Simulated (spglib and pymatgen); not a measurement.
```cif
data_Cu4Rb4Se16Sm8
_chemical_formula_sum 'Rb4 Sm8 Cu4 Se16'
_space_group_name_H-M_alt 'Cmcm'
_space_group_IT_number 63
_space_group_name_Hall '-C 2c 2'
_cell_length_a 4.20606
_cell_length_b 14.55319
_cell_length_c 14.60539
_cell_angle_alpha 90.000
_cell_angle_beta 90.000
_cell_angle_gamma 90.000
loop_
_atom_site_label
_atom_site_type_symbol
_atom_site_symmetry_multiplicity
_atom_site_Wyckoff_symbol
_atom_site_fract_x
_atom_site_fract_y
_atom_site_fract_z
_atom_site_occupancy
Rb1 Rb 4 c 0.00000 0.10904 0.25000 1
Sm1 Sm 8 f 0.00000 0.36558 0.06321 1
Cu1 Cu 4 c 0.00000 0.16221 0.75000 1
Se1 Se 4 c 0.00000 0.42939 0.25000 1
Se2 Se 8 f 0.00000 0.73772 0.11197 1
Se3 Se 4 a 0.00000 0.00000 0.00000 1
```

Q: Decompose the zone-centre vibrations into irreducible representations and say which are IR or Raman active.

A: Point group mmm, 16 atoms in the primitive cell, 48 modes. Γ = 7Ag + 5B1g + 2B2g + 7B3g + 3Au + 9B1u + 9B2u + 6B3u. Acoustic: B1u + B2u + B3u. IR active: 8B1u + 8B2u + 5B3u. Raman active: 7Ag + 5B1g + 2B2g + 7B3g. Silent: 3Au. (Labels as in phonopy's character tables, standard setting.)

Coordinates from mp-16116 of the Materials Project (computed, not measured). (spglib and pymatgen; tolerance 0.01 Å.)
